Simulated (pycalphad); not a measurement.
**Effect of Ti content in Al-Ti**

Source of the numbers: pycalphad with the COST 507 light-alloy database (1999); pressure 1 atm. The data set is of 1999 and partly superseded. Amounts are mole fractions of atoms.

```
alloy              liquidus (K)  first solid  solidus (K)           phases at 575 K
-----------------  ------------  -----------  -----------  ------------------------
Al-1.883Ti (wt.%)          1220    AL3M_D022          938  fcc 0.96, AL3M_D022 0.04
Al-3.752Ti (wt.%)          1315    AL3M_D022          938  fcc 0.92, AL3M_D022 0.08
Al-7.383Ti (wt.%)          1414    AL3M_D022          938  fcc 0.83, AL3M_D022 0.17
Al-10.9Ti (wt.%)           1473    AL3M_D022          938  fcc 0.74, AL3M_D022 0.26
Al-26.93Ti (wt.%)          1609    AL3M_D022          938  AL3M_D022 0.69, fcc 0.31
```

Database names, with the compositions (at.%) that they take in these runs: AL3M_D022: Al 75 Ti 25.
